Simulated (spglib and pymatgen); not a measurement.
```cif
data_F4O12S4Tl4
_chemical_formula_sum 'Tl4 S4 O12 F4'
_space_group_name_H-M_alt 'Pnma'
_space_group_IT_number 62
_space_group_name_Hall '-P 2ac 2n'
_cell_length_a 5.43396
_cell_length_b 5.70998
_cell_length_c 14.02942
_cell_angle_alpha 90.000
_cell_angle_beta 90.000
_cell_angle_gamma 90.000
loop_
_atom_site_label
_atom_site_type_symbol
_atom_site_symmetry_multiplicity
_atom_site_Wyckoff_symbol
_atom_site_fract_x
_atom_site_fract_y
_atom_site_fract_z
_atom_site_occupancy
Tl1 Tl 4 c 0.04256 0.75000 0.13321 1
S1 S 4 c 0.07926 0.25000 0.37211 1
O1 O 4 c 0.32296 0.25000 0.41584 1
O2 O 8 d 0.01191 0.03377 0.32385 1
F1 F 4 c 0.39562 0.25000 0.03478 1
```

List the strongest reflections for Cu Kα radiation (λ = 1.54184 Å).

Simulated powder pattern, Cu Kα, λ = 1.54184 Å (kinematic, ideal powder, no thermal factors, no anomalous dispersion; the 30 strongest lines at most, above 1 %, up to 2θ = 90°):

```json
[
 {"2θ (°)": "16.76", "I/Imax (%)": "27", "hkl": "(011)"},
 {"2θ (°)": "17.50", "I/Imax (%)": "15", "hkl": "(101)"},
 {"2θ (°)": "23.47", "I/Imax (%)": "5.8", "hkl": "(111)"},
 {"2θ (°)": "24.61", "I/Imax (%)": "4.6", "hkl": "(013)"},
 {"2θ (°)": "25.12", "I/Imax (%)": "13", "hkl": "(103)"},
 {"2θ (°)": "25.39", "I/Imax (%)": "28", "hkl": "(004)"},
 {"2θ (°)": "25.96", "I/Imax (%)": "100", "hkl": "(112)"},
 {"2θ (°)": "29.66", "I/Imax (%)": "5.9", "hkl": "(113)"},
 {"2θ (°)": "31.33", "I/Imax (%)": "17", "hkl": "(020)"},
 {"2θ (°)": "32.97", "I/Imax (%)": "13", "hkl": "(200)"},
 {"2θ (°)": "35.65", "I/Imax (%)": "12", "hkl": "(015)"},
 {"2θ (°)": "36.02", "I/Imax (%)": "5.6", "hkl": "(105)"},
 {"2θ (°)": "36.11", "I/Imax (%)": "11", "hkl": "(121)"},
 {"2θ (°)": "37.20", "I/Imax (%)": "9.8", "hkl": "(211)"},
 {"2θ (°)": "40.57", "I/Imax (%)": "19", "hkl": "(123)"},
 {"2θ (°)": "40.75", "I/Imax (%)": "14", "hkl": "(024)"},
 {"2θ (°)": "41.57", "I/Imax (%)": "5.4", "hkl": "(213)"},
 {"2θ (°)": "42.07", "I/Imax (%)": "9.6", "hkl": "(204)+(106)"},
 {"2θ (°)": "45.10", "I/Imax (%)": "19", "hkl": "(116)+(214)"},
 {"2θ (°)": "46.12", "I/Imax (%)": "5.3", "hkl": "(220)"},
 {"2θ (°)": "49.34", "I/Imax (%)": "6.1", "hkl": "(215)"},
 {"2θ (°)": "52.16", "I/Imax (%)": "4.4", "hkl": "(008)+(302)"},
 {"2θ (°)": "52.59", "I/Imax (%)": "12", "hkl": "(132)"},
 {"2θ (°)": "53.38", "I/Imax (%)": "8.2", "hkl": "(224)+(126)"},
 {"2θ (°)": "54.75", "I/Imax (%)": "6.1", "hkl": "(312)"},
 {"2θ (°)": "56.85", "I/Imax (%)": "5.3", "hkl": "(313)"},
 {"2θ (°)": "58.80", "I/Imax (%)": "4.8", "hkl": "(127)"},
 {"2θ (°)": "62.12", "I/Imax (%)": "7.2", "hkl": "(028)+(322)"},
 {"2θ (°)": "65.53", "I/Imax (%)": "7.0", "hkl": "(136)+(234)"},
 {"2θ (°)": "71.37", "I/Imax (%)": "6.1", "hkl": "(1 1 10)+(410)"}
]
```

Structure: Materials Project mp-1190566, relaxed with DFT. (spglib and pymatgen; tolerance 0.01 Å.)
